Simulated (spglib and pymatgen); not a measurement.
Simulated powder pattern, Cu Kα1, λ = 1.54056 Å (kinematic, ideal powder, no thermal factors, no anomalous dispersion; the 14 strongest lines at most, above 1 %, up to 2θ = 90°):

```tsv
2θ (°)	I/Imax (%)
15.29	38
28.52	70
30.60	100
30.85	16
33.49	37
34.86	26
41.01	25
45.35	18
46.17	17
46.64	16
54.71	21
58.89	21
59.55	16
61.53	14
```

**Question.** Which structure gives this pattern?
A. Mn3V6(FeO6)4, P-1 (No. 2), a = 6.7885 Å, b = 8.3098 Å, c = 10.0113 Å, α = 105.88°, β = 105.48°, γ = 102.77°
B. MnFeBiO5, Pbam (No. 55), a = 7.5912 Å, b = 8.6683 Å, c = 5.9760 Å, α = β = γ = 90.00°
C. DyMnFeO5, Pbam (No. 55), a = 7.3481 Å, b = 8.6110 Å, c = 5.7915 Å, α = β = γ = 90.00°
D. Mn2FeSbO6, R3, hexagonal axes (No. 146), a = b = 5.2494 Å, c = 14.5244 Å, α = β = 90.00°, γ = 120.00°

**Answer.** C, DyMnFeO5, Pbam (No. 55), a = 7.3481 Å, b = 8.6110 Å, c = 5.7915 Å, α = β = γ = 90.00°

Other candidates: Mn3V6(FeO6)4, DFT-relaxed, Materials Project mp-559387; Mn2FeSbO6, DFT-relaxed, Materials Project mp-1221899; MnFeBiO5, DFT-relaxed, Materials Project mp-616515.

Coordinates from mp-1212984 of the Materials Project (computed, not measured). Worked out with spglib and pymatgen to 0.01 Å.
